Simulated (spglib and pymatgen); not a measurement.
```cif
data_Al8Ba4Si8
_chemical_formula_sum 'Ba4 Al8 Si8'
_space_group_name_H-M_alt 'Pnma'
_space_group_IT_number 62
_space_group_name_Hall '-P 2ac 2n'
_cell_length_a 10.15010
_cell_length_b 4.24274
_cell_length_c 10.91188
_cell_angle_alpha 90.000
_cell_angle_beta 90.000
_cell_angle_gamma 90.000
loop_
_atom_site_label
_atom_site_type_symbol
_atom_site_symmetry_multiplicity
_atom_site_Wyckoff_symbol
_atom_site_fract_x
_atom_site_fract_y
_atom_site_fract_z
_atom_site_occupancy
Ba1 Ba 4 c 0.24729 0.25000 0.17481 1
Al1 Al 4 c 0.10036 0.25000 0.45309 1
Al2 Al 4 c 0.04104 0.25000 0.88216 1
Si1 Si 4 c 0.02361 0.75000 0.34436 1
Si2 Si 4 c 0.35440 0.25000 0.45877 1
```

Task: Compute the powder pattern for Co Kα radiation (λ = 1.79026 Å).

Result: Simulated powder pattern, Co Kα, λ = 1.79026 Å (kinematic, ideal powder, no thermal factors, no anomalous dispersion; the 30 strongest lines at most, above 1 %, up to 2θ = 90°):

```csv
2θ (°),d (Å),I/Imax (%),hkl
20.32,5.075,20,(200)
21.47,4.806,33,(102)
26.17,3.954,30,(011)
27.88,3.716,15,(202)
33.35,3.119,100,(211)
36.28,2.875,41,(302)
39.26,2.665,72,(113)
39.73,2.634,32,(104)
40.75,2.571,13,(311)
41.31,2.538,8.6,(400)
45.79,2.301,13,(402)
49.47,2.139,9.4,(313)
49.56,2.136,7.9,(411)
49.86,2.124,6.3,(304)
49.92,2.121,20,(020)
54.93,1.941,5.9,(122)+(015)
56.02,1.906,6.1,(115)
59.18,1.813,15,(215)
59.43,1.806,11,(511)
63.25,1.707,16,(322)
64.25,1.683,8.0,(315)
65.61,1.652,15,(124)
66.36,1.636,12,(513)
70.05,1.560,7.7,(422)
70.27,1.555,8.7,(611)
71.00,1.542,5.7,(415)
75.43,1.463,7.4,(017)
79.09,1.406,5.5,(217)
82.93,1.352,8.2,(231)+(108)
86.44,1.307,8.1,(133)
```

Coordinates from mp-5506 of the Materials Project (computed, not measured). Analysis: spglib and pymatgen, 0.01 Å.
